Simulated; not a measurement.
The structure below was handed to an optimiser as a first guess. [Ge(Me)3Cl]+, multiplicity 4.

```xyz
14

C     -0.6342     1.7293    -0.5126
Ge     0.0781     0.0785     0.4103
C      1.7888    -0.4766    -0.3749
C     -1.3007    -1.3896     0.3972
Cl     0.4577     0.6689     2.4240
H     -0.8637     1.4815    -1.5334
H     -1.5013     2.0967     0.0138
H      0.1075     2.5527    -0.4836
H      2.3325    -1.1521     0.2891
H      1.6669    -0.9757    -1.3136
H      2.4286     0.3955    -0.5463
H     -1.7888    -1.4613    -0.5621
H     -2.0246    -1.2029     1.1950
H     -0.7468    -2.3448     0.5971
```
Charge +1, spin multiplicity 4.

Level of theory: r2SCAN/def2-TZVP, unrestricted.

After 26 energy evaluations the energy has fallen by 3.71 eV and it ends as a complex of C2H6ClGe + CH3 (closest contact H6···H12 2.9 Å, total charge +1). Against the intended bonding: No longer counted as bonds: Ge2–C4 (2.01 → 3.34 Å). The end point (C1): minimum of the loosely bound pieces.

Final geometry:
```xyz
14

C     -0.5992     1.6764    -0.2538
Ge     0.4516     0.4211     1.1866
C      1.7274    -0.3931    -0.2469
C     -1.6288    -1.8171    -0.1524
Cl     1.5711     1.8749     2.2631
H     -1.0249     0.9542    -0.9424
H     -1.2862     2.1296     0.4613
H      0.1784     2.3282    -0.6410
H      2.3389    -1.0188     0.4071
H      1.1071    -0.9451    -0.9453
H      2.2515     0.4640    -0.6637
H     -1.6661    -1.8404    -1.2334
H     -2.4039    -1.2925     0.3911
H     -1.0169    -2.5413     0.3697
```

At this level the state lies 3.39 eV above the end found at multiplicity 2. At the end point <S²> = 3.77. Which piece holds the charge and spin is not read from the run. Distances between the pieces and their soft modes are only loosely converged. Bonds are judged by distance (1.2 times the sum of covalent radii, 1.32 for bridging hydrogen, 1.5 where pieces are held stiffly; atoms across a flat four-ring of two O, N, S or halogen bridges, and doubly bridged s-block atoms, are not joined).
